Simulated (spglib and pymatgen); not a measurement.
CsEuS2 in R-3m

Space group R-3m, hexagonal axes (No. 166); a = b = 4.261 Å, c = 24.089 Å, α = β = 90.00°, γ = 120.00°

```
atom  site  symmetry       x       y       z
----  ----  --------  ------  ------  ------
Cs      3a       -3m  0.0000  0.0000  0.0000
Eu      3b       -3m  0.0000  0.0000  0.5000
S       6c        3m  0.0000  0.0000  0.2279
```

### Question
Expand the sites to the full conventional cell.

### Answer
12 atoms, in fractional coordinates:

| atom | x | y | z |
|---|---|---|---|
| Cs | 0.0000 | 0.0000 | 0.0000 |
| Cs | 0.3333 | 0.6667 | 0.6667 |
| Cs | 0.6667 | 0.3333 | 0.3333 |
| Eu | 0.0000 | 0.0000 | 0.5000 |
| Eu | 0.3333 | 0.6667 | 0.1667 |
| Eu | 0.6667 | 0.3333 | 0.8333 |
| S | 0.0000 | 0.0000 | 0.2279 |
| S | 0.0000 | 0.0000 | 0.7721 |
| S | 0.3333 | 0.6667 | 0.4388 |
| S | 0.3333 | 0.6667 | 0.8946 |
| S | 0.6667 | 0.3333 | 0.1054 |
| S | 0.6667 | 0.3333 | 0.5612 |

Structure: Materials Project mp-1076928, relaxed with DFT. Worked out with spglib and pymatgen to 0.01 Å.
